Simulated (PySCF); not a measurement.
Gas-phase reaction: 2 InCl₃.NH₃ ⇌ 2 InH + 3 Cl₂ + 2 NH₂

Method: PySCF energies plus ideal-gas RRHO corrections (1 bar). † marks an energy on the PBE0/def2-TZVP geometry and frequencies; other levels use their own. MP2 freezes the core. Open shells (unrestricted): NH₂ (multiplicity 2); the rest are closed-shell singlets. In: scalar-relativistic def2 core potential, no spin-orbit coupling. Adducts (InCl₃.NH₃) have no counterpoise correction, and HF, PBE, BLYP, B3LYP and PBE0 lack dispersion. InCl₃.NH₃, InH: computed as isolated molecules; such fragments, hydroxides, amides, oligomers or adducts are transient or little studied in the gas. MP2 isn't extrapolated to the basis-set limit; its ΔH°(298 K) is 2051.2 kJ in def2-SVP and 1954.7 kJ in def2-TZVPP. The harmonic model lacks anharmonicity and excited electronic states, which grow with temperature; levels with a mode under 35 cm⁻¹ are left out. Soft modes under 120 cm⁻¹ make the harmonic entropy rough for InCl₃.NH₃.

```tsv
level	ΔE electronic, kJ	ΔH°(298 K), kJ	ΔS°(298 K), J/K	ΔG°(1000 K), kJ
BLYP/def2-TZVP†	1703	1623	656	979
M06-2X/def2-TZVP†	2006	1926	656	1282
MP2/def2-SVP†	2131	2051	656	1407
PBE/def2-TZVP†	1820	1740	656	1096
PBE0/def2-SVP†	1992	1912	656	1267
PBE0/def2-TZVP	1892	1812	656	1167
r2SCAN/def2-TZVP†	1935	1856	656	1211
ωB97M-V/def2-TZVP†	1942	1862	656	1218
```
ΔH° is lowest at BLYP/def2-TZVP† and highest at MP2/def2-SVP†. No reference value is set beside these.
